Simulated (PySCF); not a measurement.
Gas-phase reaction: 3 CH3GeH3 = 3 GeH4 + C3H6 (propylene)

Energies from PySCF (xtb for GFN2), thermal terms from the rigid-rotor harmonic-oscillator model, ideal gas at 1 bar. † marks an energy on the PBE0/def2-TZVP geometry and frequencies; other levels use their own. CCSD(T) freezes the core. 6-31G* has spherical d functions here. All species are closed-shell singlets. B3LYP is the form with VWN-RPA correlation. Ge: all electrons, no relativistic terms. CCSD(T) isn't extrapolated to the basis-set limit; its ΔH°(298 K) is 126.6 kJ in def2-SVP and 161.5 kJ in def2-TZVPP. The harmonic model lacks anharmonicity and excited electronic states, which grow with temperature; levels with a mode under 35 cm⁻¹ are left out. Internal rotation in CH3GeH3, C3H6 (propylene) is treated as a harmonic vibration of one conformer, which makes the entropy rough.

```csv
level,"ΔE electronic, kJ","ΔH°(298 K), kJ","ΔS°(298 K), J/K","ΔG°(1400 K), kJ"
B3LYP/6-31G*,160,135,108,-4
B3LYP/def2-TZVP†,157,134,109,-5
CCSD(T)/def2-SVP†,149,127,109,-13
GFN2-xTB,93,75,108,-63
HF/def2-TZVP†,147,125,109,-14
PBE/def2-SVP,166,143,108,5
PBE/def2-TZVP†,174,151,109,12
PBE0/def2-TZVP,185,163,109,23
LDA/def2-TZVP†,195,173,109,34
```
ΔH° is lowest at GFN2-xTB and highest at LDA/def2-TZVP†. No reference value is set beside these.
